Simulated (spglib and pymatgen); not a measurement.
# PrZn$_{11}$ in I4₁/amd

```cif
data_Pr4Zn44
_chemical_formula_sum 'Pr4 Zn44'
_space_group_name_H-M_alt 'I41/amd :1'
_space_group_IT_number 141
_space_group_name_Hall 'I 4bw 2bw -1bw'
_cell_length_a 10.51510
_cell_length_b 10.51510
_cell_length_c 6.76218
_cell_angle_alpha 90.000
_cell_angle_beta 90.000
_cell_angle_gamma 90.000
loop_
_atom_site_label
_atom_site_type_symbol
_atom_site_symmetry_multiplicity
_atom_site_Wyckoff_symbol
_atom_site_fract_x
_atom_site_fract_y
_atom_site_fract_z
_atom_site_occupancy
Pr1 Pr 4 b 0.00000 0.00000 0.50000 1
Zn1 Zn 32 i 0.20552 0.12233 0.19657 1
Zn2 Zn 8 c 0.00000 0.25000 0.12500 1
Zn3 Zn 4 a 0.00000 0.00000 0.00000 1
```

Decompose the zone-centre vibrations into irreducible representations and say which are IR or Raman active.

Point group 4/mmm, 24 atoms in the primitive cell, 72 modes. Γ = 3A1g + 3A2g + 5B1g + 3B2g + 8Eg + 4A1u + 7A2u + 4B1u + 5B2u + 11Eu. Acoustic: A2u + Eu. IR active: 6A2u + 10Eu. Raman active: 3A1g + 5B1g + 3B2g + 8Eg. Silent: 3A2g + 4A1u + 4B1u + 5B2u. (Labels as in phonopy's character tables, standard setting.)

The structure is the DFT-relaxed one (GGA, GGA+U or r2SCAN) of Materials Project entry mp-568148. Analysis: spglib and pymatgen, 0.01 Å.
